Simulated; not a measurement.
composition LiAlF4, cell Li16Al16F64, held well above this temperature first, held near 5 GPa [in the run: it was liquid; mean temperature 1250 K (target 1240 K); density 2.63 g/cm³, volume -11 % from the start cell's; Γ point only, which a denser mesh shifts by 0.0 GPa in pressure and 0.00 eV/Å in forces]. The atoms began on random sites, so units and networks may differ from a laboratory melt's.

Q: Sketch as numbers the mass-weighted velocity spectrum (vibrational or phonon density of states, unit area over THz) that PBE gives.

A: 
```
f (THz)  total     Al      F     Li
-------  -----  -----  -----  -----
0.5      0.024  0.003  0.017  0.004
1.9      0.052  0.007  0.038  0.007
3.3      0.061  0.007  0.044  0.009
4.6      0.066  0.008  0.047  0.012
6.0      0.063  0.007  0.044  0.012
7.4      0.060  0.007  0.041  0.012
8.7      0.062  0.008  0.044  0.010
10.1     0.063  0.007  0.045  0.010
11.5     0.054  0.006  0.038  0.009
12.8     0.041  0.005  0.027  0.008
14.2     0.033  0.006  0.020  0.008
15.6     0.029  0.007  0.016  0.006
17.0     0.027  0.007  0.015  0.004
18.3     0.025  0.008  0.014  0.003
19.7     0.023  0.009  0.012  0.003
21.1     0.019  0.008  0.010  0.002
22.4     0.012  0.005  0.006  0.001
23.8     0.006  0.002  0.003  0.001
25.2     0.004  0.001  0.002  0.001
26.5     0.002  0.001  0.001  0.000
27.9     0.001  0.000  0.001  0.000
29.3     0.001  0.000  0.000  0.000
30.6     0.001  0.000  0.000  0.000
32.0     0.001  0.000  0.000  0.000
33.4     0.001  0.000  0.000  0.000
```
Each row is the mean over a bin 1.4 THz wide; the run resolves 0.5 THz.
